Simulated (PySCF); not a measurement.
Gas-phase reaction: InCl + H2 = InH2Cl

Method: PySCF energies (xtb for GFN2) plus ideal-gas RRHO corrections (1 bar). † marks an energy on the PBE0/def2-TZVP geometry and frequencies; other levels use their own. CCSD(T) freezes the core. All species are closed-shell singlets. In: scalar-relativistic def2 core potential, no spin-orbit coupling. InH2Cl: computed as isolated molecules; such fragments, hydroxides, amides, oligomers or adducts are transient or little studied in the gas. CCSD(T) isn't extrapolated to the basis-set limit; its ΔH°(298 K) is 57.5 kJ in def2-SVP and 62.8 kJ in def2-TZVPP. The harmonic model lacks anharmonicity and excited electronic states, which grow with temperature; levels with a mode under 35 cm⁻¹ are left out.

ΔH° and ΔS° at 298 K: BLYP/def2-TZVP† 103 kJ, -103 J/K; CCSD(T)/def2-SVP† 57 kJ, -103 J/K; GFN2-xTB 109 kJ, -102 J/K; M06-2X/def2-TZVP† 72 kJ, -103 J/K.

With the heat capacities included, give log10 K (1 bar) at 500, 600, 800, 1600, 2500 K from BLYP/def2-TZVP†, CCSD(T)/def2-SVP†, GFN2-xTB, M06-2X/def2-TZVP†.


| T (K) | BLYP/def2-TZVP† | CCSD(T)/def2-SVP† | GFN2-xTB | M06-2X/def2-TZVP† |
|---|---|---|---|---|
| 500 | -16.2 | -11.4 | -16.7 | -12.9 |
| 600 | -14.4 | -10.4 | -14.8 | -11.6 |
| 800 | -12.2 | -9.2 | -12.4 | -10.1 |
| 1600 | -8.8 | -7.3 | -8.8 | -7.7 |
| 2500 | -7.4 | -6.5 | -7.4 | -6.8 |
